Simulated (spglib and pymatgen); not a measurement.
**TiTlCuTe₃ in P2₁/m**

Space group P2₁/m (No. 11); a = 8.7048 Å, b = 3.9803 Å, c = 10.5746 Å, α = γ = 90.00°, β = 113.42°

```
atom  site  symmetry       x       y       z
----  ----  --------  ------  ------  ------
Ti      2e         m  0.7111  0.2500  0.1777
Tl      2e         m  0.2835  0.2500  0.2836
Cu      2e         m  0.0797  0.2500  0.6005
Te      2e         m  0.0779  0.2500  0.8457
Te      2e         m  0.7491  0.2500  0.4438
Te      2e         m  0.4561  0.7500  0.1182
```

Question: Expand the sites to the full conventional cell.

Answer: 12 atoms, in fractional coordinates:

| atom | x | y | z |
|---|---|---|---|
| Ti | 0.2889 | 0.7500 | 0.8223 |
| Ti | 0.7111 | 0.2500 | 0.1777 |
| Tl | 0.2835 | 0.2500 | 0.2836 |
| Tl | 0.7165 | 0.7500 | 0.7164 |
| Cu | 0.0797 | 0.2500 | 0.6005 |
| Cu | 0.9203 | 0.7500 | 0.3995 |
| Te | 0.0779 | 0.2500 | 0.8457 |
| Te | 0.9221 | 0.7500 | 0.1543 |
| Te | 0.2509 | 0.7500 | 0.5562 |
| Te | 0.7491 | 0.2500 | 0.4438 |
| Te | 0.4561 | 0.7500 | 0.1182 |
| Te | 0.5439 | 0.2500 | 0.8818 |

Structure: Materials Project mp-9344, relaxed with DFT. By spglib and pymatgen, symprec 0.01 Å.
